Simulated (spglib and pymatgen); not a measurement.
A powder of Ce6Mg23C is cubic.

Simulated powder pattern, Fe Kα, λ = 1.93735 Å (kinematic, ideal powder, no thermal factors, no anomalous dispersion; the 18 strongest lines at most, above 1 %, up to 2θ = 90°):

```csv
2θ (°),I/Imax (%)
13.38,54
15.46,25
26.94,23
31.21,14
34.09,40
38.47,36
40.90,100
44.72,25
47.59,30
57.40,17
58.01,10
62.20,5.1
66.79,13
69.58,32
71.23,17
76.09,16
83.99,24
88.67,7.6
```

### Question
Index the lines and give the lattice centring and cell parameters.

### Answer
Centring F, a = b = c = 14.4051 Å, α = β = γ = 90.00°. Lines: 13.38° (111), 15.46° (200), 26.94° (222), 31.21° (400), 34.09° (331), 38.47° (422), 40.90° (511)+(333), 44.72° (440), 47.59° (600)+(442), 57.40° (551)+(711), 58.01° (640), 62.20° (731)+(553), 66.79° (733), 69.58° (822)+(660), 71.23° (751)+(555), 76.09° (842), 83.99° (933)+(755), 88.67° (666)+(10 2 2). The structure behind the pattern has space group Fm-3m (No. 225); the lines alone need not fix it.

Coordinates from mp-1192742 of the Materials Project (computed, not measured). Analysis: spglib and pymatgen, 0.01 Å.
